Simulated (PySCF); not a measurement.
Gas-phase reaction: Al2O2 + 2 H2O = 2 AlOH + H2O2

Energies from PySCF, thermal terms from the rigid-rotor harmonic-oscillator model, ideal gas at 1 bar. 'Table' is the NASA 1993 thermochemical table (part measured, part estimated). After a fit of one offset per element over all species, the range-separated, M06-2X, PBE0/def2-QZVP and CCSD(T)/def2-TZVPP enthalpies, where run, lie to one side of the table for Al2O2 (+36 kJ/mol): a fault of the table's entry, another state or a shared error of the levels is possible; this was not checked at source. † marks an energy on the PBE0/def2-TZVP geometry and frequencies. All species are closed-shell singlets. B3LYP is the form with VWN-RPA correlation. Strong static correlation: Al2O2. The table's entry may be an old estimate for Al2O2, AlOH (not checked at source).

ωB97X-V/def2-TZVP† gives ΔH°(298 K) = 276.4 kJ.

Question: What does B3LYP/def2-TZVP† give, and where does the table lie?

Answer: B3LYP/def2-TZVP†: 315.7 kJ. Table: 382.1 kJ.
